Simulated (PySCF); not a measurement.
Gas-phase reaction: HCN + C₃H₈ = CH₂NH + C₃H₆ (cyclic)

Computed with PySCF (xtb for GFN2) and rigid-rotor harmonic-oscillator thermochemistry at 1 bar. † marks an energy on the PBE0/def2-TZVP geometry and frequencies; other levels use their own. CCSD(T) freezes the core. All species are closed-shell singlets. B3LYP is the form with VWN-RPA correlation. CH₂NH: computed as isolated molecules; such fragments, hydroxides, amides, oligomers or adducts are transient or little studied in the gas. CCSD(T) isn't extrapolated to the basis-set limit; its ΔH°(298 K) is 128.1 kJ in def2-SVP and 121.1 kJ in def2-TZVPP. The harmonic model lacks anharmonicity and excited electronic states, which grow with temperature; levels with a mode under 35 cm⁻¹ are left out. Internal rotation in C₃H₈ is treated as a harmonic vibration of one conformer, which makes the entropy rough.

ΔH° and ΔS° at 298 K: B3LYP/def2-TZVP† 111 kJ, -6 J/K; CCSD(T)/def2-TZVPP† 121 kJ, -6 J/K; GFN2-xTB 53 kJ, -6 J/K.

Problem. With the heat capacities included, give log10 K (1 bar) at 500, 1000, 1200, 1400, 1800 K from B3LYP/def2-TZVP†, CCSD(T)/def2-TZVPP†, GFN2-xTB.

Solution. 
```csv
T (K),B3LYP/def2-TZVP†,CCSD(T)/def2-TZVPP†,GFN2-xTB
500,-12.0,-13.0,-5.9
1000,-6.3,-6.9,-3.3
1200,-5.4,-5.9,-2.9
1400,-4.8,-5.1,-2.6
1800,-3.9,-4.2,-2.2
```
